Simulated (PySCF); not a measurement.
Gas-phase reaction: AlH3 + 3 HF ⇌ AlF3 + 6 H

Energies from PySCF, thermal terms from the rigid-rotor harmonic-oscillator model, ideal gas at 1 bar. † marks an energy on the PBE0/def2-TZVP geometry and frequencies. CCSD(T) freezes the core. Open shells (unrestricted): H (multiplicity 2); the rest are closed-shell singlets. AlH3: computed as isolated molecules; such fragments, hydroxides, amides, oligomers or adducts are transient or little studied in the gas. CCSD(T) isn't extrapolated to the basis-set limit; its ΔH°(298 K) is 725.5 kJ in def2-SVP and 785.3 kJ in def2-TZVPP. The harmonic model lacks anharmonicity and excited electronic states, which grow with temperature; levels with a mode under 35 cm⁻¹ are left out.

| level | ΔE electronic, kJ | ΔH°(298 K), kJ | ΔS°(298 K), J/K | ΔG°(1400 K), kJ |
|---|---|---|---|---|
| CCSD(T)/def2-TZVPP† | 873 | 785 | 237 | 396 |
| HF/def2-TZVP† | 562 | 474 | 237 | 84 |
| M06-2X/def2-TZVP† | 829 | 741 | 237 | 351 |
| PBE/def2-TZVP† | 825 | 737 | 237 | 348 |
| PBE0/def2-QZVP† | 844 | 756 | 237 | 366 |
| LDA/def2-TZVP† | 936 | 848 | 237 | 459 |
ΔH° is lowest at HF/def2-TZVP† and highest at LDA/def2-TZVP†. No reference value is set beside these.
